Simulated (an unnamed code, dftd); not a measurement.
Reaction: C4H8 (SMILES C=C(C)C) → C4H8 (but-1-ene, SMILES C=CCC)
Each species at its own B3LYP-D3(BJ)/def2-TZVP minimum (unnamed code), one conformer.

Property: isomerisation energy (enthalpy at 298 K, B3LYP-D3(BJ) rigid-rotor harmonic-oscillator terms), in kcal/mol. Open shells are spin-unrestricted; no spin-orbit coupling. Cores are frozen in correlated methods. Rows without X2C or -DK are non-relativistic. CBS(X,Y): correlation extrapolated as X^-3, Hartree-Fock from the larger set. A bracket is a step between two methods taken in the basis named. The functionals are non-relativistic, so their misses hold any scalar relativity. Double hybrids freeze cores in their MP2 part. 'core' is core correlation in cc-pwCVTZ, 'X2C' scalar relativity in cc-pVTZ-DK, both at CCSD(T).

From measured enthalpies of formation at 298 K: 4.2 kcal/mol (Active Thermochemical Tables 1.112 (ions: stationary electron), as tabulated in the package chemicals). The calculations leave out spin-orbit terms.

```csv
level,program,isomerisation energy (kcal/mol),error against that value
PBE/def2-TZVPD,unnamed code,4.3,0.1
r2SCAN-D4/def2-TZVPD,unnamed code + dftd4,4.7,0.5
PBE0-D4/def2-TZVPD,unnamed code + dftd4,4.4,0.2
B2GP-PLYP-D3(BJ)/def2-TZVPD,unnamed code + dftd3,4.2,0.0
MP2/cc-pVQZ,unnamed code,4.4,0.2
"MP2/CBS(cc-pVTZ,cc-pVQZ)",unnamed code,4.4,0.2
CCSD(T)/cc-pVTZ,unnamed code,3.9,-0.3
CCSDT(Q)/cc-pVDZ,unnamed code,3.6,-0.6
"CCSD(T)/CBS(cc-pVTZ,cc-pVQZ) + [CCSDT(Q) - CCSD(T)]/cc-pVDZ + core + X2C",unnamed code,4.1,-0.1
```
